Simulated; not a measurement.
## Sensitivity of the G0W0 gap of CF (chair-type functionalised monolayer)

A base run on CF (chair-type functionalised monolayer), then changed inputs.

Calculated with an electronic-structure code; G0W0 on PBE, plane waves, PAW; PAW set soft_1.

## Step 1: Set-up

The cell holds 4 atoms: 2 C and 2 F. Its edges and angles: a = 2.606 Å, b = 2.606 Å, c = 29.700 Å, α = 90.0°, β = 90.0°, γ = 120.0°. Vacuum lies along c.

The structure was relaxed with PBE. The runs that relaxed it are not among those shown. The Coulomb interaction is cut off across the vacuum.

## Step 2: The base run: 9×9×1 mesh, 212 empty bands, screening to 66 eV, PAW set soft_1 files

G0W0 replaces the xc potential by the self-energy, built once from these orbitals. Only a window of levels is corrected, while the sums run over the empty bands that the input names. This step takes PAW set soft_1 files.

input.yaml reads:

```yaml
crystal:
  lattice:
    - [2.6060243883, 0.0, 0.0]
    - [-1.3030121942, 2.2568833232, 0.0]
    - [0.0, 0.0, 29.7]
  atoms:
    - { symbol: C, position: [0.3333333333, 0.6666666667, 0.5082879052] }
    - { symbol: C, position: [0.6666666667, 0.3333333333, 0.4917120948] }
    - { symbol: F, position: [0.3333333333, 0.6666666667, 0.554508007] }
    - { symbol: F, position: [0.6666666667, 0.3333333333, 0.445491993] }
  periodic: [true, true, false]
kpoints:
  mp_grid: { grid: [9, 9, 1] }
hamiltonian:
  xc: pbe
  pseudopotentials: { kind: paw, paw: { folder: soft_1 } }
scf:
  occupations: { method: fixed }
gw:
  n_empty_bands: 212
  ecut_chi: 66.0
  qp_bands: [v2, c2]
  qp_kpoints: band_edges
  screening: { model: contour_deformation }
```

Launch:

```
$ dft run input.yaml --threads 3 --pin off --max-ram 92160MiB --backend cuda --events-out ev --progress --plain --runs-dir out --devices 1 --max-vram 13GiB
```

Numbers of over 12 decimals in the logs are rounded to 6 here.

What it wrote:

```text
GPUs: using 1 of 1 available (devices: 1).
Engine: dft, x86_64-unknown-linux-gnu
Pseudopotentials: kind: paw
Pseudopotential: C, paw, valence charge 4, recommended cutoff 420 eV (normal), soft_1/C.paw
Pseudopotential: F, paw, valence charge 7, recommended cutoff 420 eV (normal), soft_1/F.paw
Functional definition: PBE
  parameter kappa = 0.804
  parameter beta = 0.066725
  exchange = pbe_x(kappa = kappa, mu = beta*pi^2/3)
  correlation = pbe_c(beta = beta)
device memory: the entry about to start is reckoned to put 0.8 GiB on a device that reports 44.8 GiB free (of which the cap on the GPU budget leaves the run 13.0 GiB)
GPU FFT provider: cuFFT
GPU libraries: cuBLAS 13.8.2, cuFFT 12.4.0, cuSOLVER 12.3.4
Crystal: 4 atoms, lattice volume = 174.680 Å³
Basis set: ecut = 420 eV, 3513 PW (Γ)
Bands: 15, of which v1, the nominal top of the filled ones, is band 11 counted from 1 (10 counted from 0)
Symmetry: 12 space group operations
Space group: P-3m1 (ITA 164), of the structure as read, at distance tolerance 5.6e-5 Å
k-points: 12 of 81
Non-local potential: C, projectors of the file, l = 0: 2, l = 1: 2, l = 2: 1
Non-local potential: F, projectors of the file, l = 0: 2, l = 1: 2, l = 2: 1
PAW form: soft (Blöchl's): semilocal exchange-correlation on the pseudo side does not see the compensation charge
PAW one-centre angular grid: C, 110 points (default); XC on 64 Gauss nodes
PAW one-centre angular grid: F, 110 points (default); XC on 64 Gauss nodes
Initial density: superposition of atomic densities (neutral atoms: chi_scale 0, normalization atom)
Initial wavefunctions: pseudopotential atomic-orbital guess
GPU buffer pool allocated for 64800 grid points (all kernels)
GPU transforms: local potential and band sums: pruned to the plane-wave sphere, on 18×18×200
Functional: x = pbe(κ = 0.804, μ = 0.219515), c = pbe(β = 0.066725)
SCF iter   1: F=—  HF=-2117.069746 eV  |F-HF|=—  |Δ(HF+E_count)|=         —  Δρ=5.68e-2  dr2=2.57e0  ethr=3.10e-3  ⟨swp⟩=6.2  Hψ=1133  notcnv=0  defer=21
preconditioner: auto → Resta (q_TF=auto, 1.932 Å⁻¹)  ε∞=1.5  [insulator: Δε(μ)=3.714 eV  Ē_g=18.724 eV  n_scr=18 (ndim 8)  ℏωp=13.2 eV  f_vac=0.794  ε∞_Penn≈1.5  vacuum switching on, ρ_ref=2.5e-2 e/Å³]
SCF iter   2: F=—  HF=-2116.419658 eV  |F-HF|=—  |Δ(HF+E_count)|=   6.50e-1  Δρ=2.66e-2  dr2=4.76e-1  ethr=3.10e-3  ⟨swp⟩=3.2  Hψ=518  notcnv=0  defer=20
SCF iter   3: F=—  HF=-2116.332754 eV  |F-HF|=—  |Δ(HF+E_count)|=   8.69e-2  Δρ=1.06e-2  dr2=1.06e-1  ethr=2.16e-3  ⟨swp⟩=3.2  Hψ=459  notcnv=0  defer=22
SCF iter   4: F=—  HF=-2116.318349 eV  |F-HF|=—  |Δ(HF+E_count)|=   1.44e-2  Δρ=1.39e-3  dr2=1.41e-3  ethr=4.82e-4  ⟨swp⟩=3.6  Hψ=490  notcnv=0  defer=22
[...]
E_aug_tail   = 0.001464  (compensation charges beyond the density's cutoff)
  E_ewald      = 20764.603542
  E_smearing   = -0.000000  (= −TS)
  E_closure    = -0.000000  (closes the sum)
  Σ components = -2116.318684   (vs F -2116.318684, Δ=0.00e0)
--- Band table (eV; the first three rows and the last of 12) ---
  k-point 0: bands = [... 7 lower, -10.8199, -10.8199, -7.7144, -7.7144, -4.5097, -0.3515, -0.3515, -0.3019]
  k-point 1: bands = [... 7 lower, -11.0283, -10.8647, -8.4709, -7.9884, -3.9186, -0.2988 (-0.2989°), 0.0725, 0.2339]
  k-point 2: bands = [... 7 lower, -11.5144, -10.9957, -9.8372, -8.4923, -3.0509, -0.0632 (-0.0632°), 1.0657, 1.3560]
  k-point 11: bands = [... 7 lower, -12.7242, -11.3607, -11.3607, -10.6863, 1.2059, 1.2059, 3.2442, 4.6716]
  ° read free of the cell's end (the report's vacuum.weakly_bound_levels)
--- G₀W₀: contour deformation, 6 samples at zero and on the imaginary axis and 4 off it, 81 q-points, 212 empty bands' worth ---
  eigenvalues of the whole cell's RPA ε∞ on this k-mesh (on a slab, of 1 + 4πα/V) = 1.1135, 1.4038, 1.4038; static W/v taken at q = 0 is 0.808600
  gw.qp_kpoints: band_edges: 7 of 12 stored k-points solved, in 2 passes; an edge of the gap read off the rows below is read off those points alone
    valence top: of the k-points left out ik 6 came nearest to being solved in a further pass, in band 11 (counted from 1, as in the quasiparticle table): it holds the edge there only if its correction is more favourable than any solved in that band by at least 1.388 eV; those differ by 0.994 eV
    conduction bottom: of the k-points left out ik 6 came nearest to being solved in a further pass, in band 12 (counted from 1, as in the quasiparticle table): it holds the edge there only if its correction is more favourable than any solved in that band by at least 2.253 eV; those differ by 0.812 eV
  `?` marks the rows in doubt; gw_qp.tsv's column doubts and the gw_qp event give each row's grounds
    ik  band        ε_KS         Σx   Σc(E_QP)       V_xc       Z   E_QP_lin       E_QP  E_QP is
     0    10     -7.7144   -25.5871     3.1323   -21.1059  0.8322    -9.0771    -9.0632  root
     0    11     -7.7144   -25.5871     3.1323   -21.1059  0.8322    -9.0771    -9.0632  root
     0    12     -4.5097   -10.9926    -3.4494   -16.6140  0.8532    -2.3009    -2.3377  root
     0    13     -0.3515   -10.3009    -4.0916   -16.8809  0.8362     2.1967     2.1369  root
     1    10     -8.4709   -26.8961     3.6381   -21.6522  0.8259   -10.1000   -10.0766  root
     1    11     -7.9884   -26.2467     3.3653   -21.4233  0.8298    -9.4638    -9.4464  root
     1    12     -3.9186   -11.1889    -3.5111   -16.9510  0.8505    -1.6241    -1.6676  root
     1    13     -0.2988    -8.6035    -3.6090   -14.3863  0.8536     1.9152     1.8749  root
[...]
5    12     -3.1138   -11.4528    -3.6808   -17.5034  0.8458    -0.6882    -0.7441  root
     5    13      0.1814    -8.9014    -3.8916   -15.0455  0.8449     2.4782     2.4338  root
    11    10    -11.3607   -30.6662     5.3896   -22.8718  0.8029   -13.8516   -13.7655  root
    11    11    -10.6863   -29.6636     5.0925   -22.2279  0.8076   -13.1054   -13.0295  root
    11    12      1.2059   -11.8864    -5.0147   -19.8063  0.8171     4.2391     4.1111  root ?
    11    13      1.2059   -11.8864    -5.0147   -19.8063  0.8171     4.2391     4.1111  root ?
[key lines of the parts left out:]
SCF converged after 8 iterations
Free energy (F): -2116.318684 eV
Fermi energy:    -7.714397 eV
```

Run time: 51 s. Hardware: 1 × NVIDIA H100 80GB HBM3 (shared by 6 runs) with 3 threads of AMD EPYC 7R13 (Zen 3), shared host; peak memory 1.3 GiB; 79 s of CPU time.

This step gave:

```yaml
bands_summed: 223
plane_waves_in_the_screening_matrix: 213
q_points_in_the_mesh: 81
g0w0_gap_on_the_mesh: 6.726 eV
k_of_the_valence_top: 0, 0, 0
k_of_the_conduction_bottom: 0, 0, 0
starting_gap_on_the_mesh: 3.205 eV
z_at_the_valence_top: 0.8322
z_at_the_conduction_bottom: 0.8532
least_direct_g0w0_gap_on_the_computed_points: 6.726 eV
```

The gap on the mesh goes from 3.20 eV to 6.73 eV, a correction of +3.52 eV. Between the two edge states, bare exchange in place of the xc potential would open the gap by 10.10 eV, and correlation takes back 6.58 eV.

## Step 3: Variant: frequency model

input.yaml, as its differences from that of step 2:

```diff
@@ -23,2 +23,2 @@
   qp_kpoints: band_edges
-  screening: { model: contour_deformation }
+  screening: { model: godby_needs }
```

What it wrote:

```text
GPUs: using 1 of 1 available (devices: 1).
[...]
GPU FFT provider: cuFFT
GPU libraries: cuBLAS 13.8.2, cuFFT 12.4.0, cuSOLVER 12.3.4
Crystal: 4 atoms, lattice volume = 174.680 Å³
Basis set: ecut = 420 eV, 3513 PW (Γ)
Bands: 15, of which v1, the nominal top of the filled ones, is band 11 counted from 1 (10 counted from 0)
[... 1 set-up line left out ...]
[...]
k-points: 12 of 81
[...]
GPU buffer pool allocated for 64800 grid points (all kernels)
[...]
SCF iter   1: F=—  HF=-2117.069746 eV  |F-HF|=—  |Δ(HF+E_count)|=         —  Δρ=5.68e-2  dr2=2.57e0  ethr=3.10e-3  ⟨swp⟩=6.2  Hψ=1133  notcnv=0  defer=21
[...]
SCF iter   8: F=-2116.318684 eV  HF=-2116.318684 eV  |F-HF|=2.82e-9  |Δ(HF+E_count)|=   7.50e-8  Δρ=2.36e-6  dr2=4.69e-9  ethr=4.55e-10  ⟨swp⟩=11.9  Hψ=964  notcnv=0
SCF 1 converged in 8 iterations: F = -2116.318684 eV  dr2 = 4.69e-9
[...]
NSCF: frozen V_eff on 12 k-points, pencils in batches of 32, up to order 60
[...]
NSCF: frozen V_eff on 12 k-points
G₀W₀ screening: q 1/12
[... further progress lines ...]
[...]
SCF converged after 8 iterations
Free energy (F): -2116.318684 eV
[...]
Internal energy: -2116.318684 eV  (E = F + TS)
E sigma→0 (E₀):  -2116.318684 eV
Fermi energy:    -7.714397 eV
[...]
--- Band table (eV; the first three rows and the last of 12) ---
  k-point 0: bands = [... 7 lower, -10.8199, -10.8199, -7.7144, -7.7144, -4.5097, -0.3515, -0.3515, -0.3019]
  k-point 1: bands = [... 7 lower, -11.0283, -10.8647, -8.4709, -7.9884, -3.9186, -0.2988 (-0.2989°), 0.0725, 0.2339]
  k-point 2: bands = [... 7 lower, -11.5144, -10.9957, -9.8372, -8.4923, -3.0509, -0.0632 (-0.0632°), 1.0657, 1.3560]
  k-point 11: bands = [... 7 lower, -12.7242, -11.3607, -11.3607, -10.6863, 1.2059, 1.2059, 3.2442, 4.6716]
  ° read free of the cell's end (the report's vacuum.weakly_bound_levels)
--- G₀W₀: ω_p = 32.9287 eV, 81 q-points, 212 empty bands' worth ---
[...]
GN-PPA: 503334/3686823 pairs with Re ω̃² < 0 across q-mesh
[...]
0    10     -7.7144   -25.5871     3.1249   -21.1059  0.8463    -9.0774    -9.0707  root
     0    11     -7.7144   -25.5871     3.1249   -21.1059  0.8463    -9.0774    -9.0707  root
     0    12     -4.5097   -10.9926    -3.4098   -16.6140  0.8654    -2.2819    -2.2981  root
     0    13     -0.3515   -10.3009    -4.0150   -16.8809  0.8517     2.2400     2.2134  root
     1    10     -8.4709   -26.8961     3.6131   -21.6522  0.8425   -10.1125   -10.1017  root
     1    11     -7.9884   -26.2467     3.3524   -21.4233  0.8447    -9.4676    -9.4593  root
     1    12     -3.9186   -11.1889    -3.4600   -16.9510  0.8637    -1.5983    -1.6164  root
     1    13     -0.2988    -8.6035    -3.5560   -14.3863  0.8677     1.9461     1.9279  root
[...]
11    10    -11.3607   -30.6662     5.2619   -22.8718  0.8304   -13.9357   -13.8932  root
    11    11    -10.6863   -29.6636     4.9813   -22.2279  0.8319   -13.1725   -13.1406  root
    11    12      1.2059   -11.8864    -4.8215   -19.8063  0.8397     4.3389     4.3043  root
    11    13      1.2059   -11.8864    -4.8215   -19.8063  0.8397     4.3389     4.3043  root
```

Run time: 35 s. Hardware: 1 × NVIDIA H100 80GB HBM3 (shared by 6 runs) with 3 threads; peak memory 1.4 GiB; 53 s of CPU time.

The G0W0 gap on the mesh is 6.773 eV.

Against the base:

```
        setting                 base       variant
frequency model  contour deformation  plasmon pole
```

```
                                    quantity  variant   base
                    starting gap on the mesh    3.205  3.205
                        G0W0 gap on the mesh    6.773  6.726
least direct G0W0 gap on the computed points    6.773  6.726
                        Z at the valence top    0.846  0.832
                  Z at the conduction bottom    0.865  0.853
```

## Step 4: What came out

- base: 6.73 eV, 51 s
- frequency model: 6.77 eV, 35 s

**Reading.** Frequency model: the gap moves by +0.05 eV. All runs here use a coarse mesh and modest cutoffs; they test settings and are not final values. The mesh in the plane is coarse for a sheet; gap and any exciton binding can still move on denser ones.

[Paths, hosts, dates, memory and timing lines, banners, echoed tables and standing remarks are left out of the program output.]

[Logs are printed without paths, hosts, clocks, repeated set-up lines and the standing remarks that a program may print on its own settings, such as how far it seeks lower states.]

[Runs of the session that timed out or met a known fault of the program may be left out.]

[Cells called generated may have been cut or substituted from an entry of the Crystallography Open Database or the Materials Project.]

[Hosts, paths, dates, database ids (printed as entryN), source tags and the programs' standing remarks are cut or masked in the printed files.]
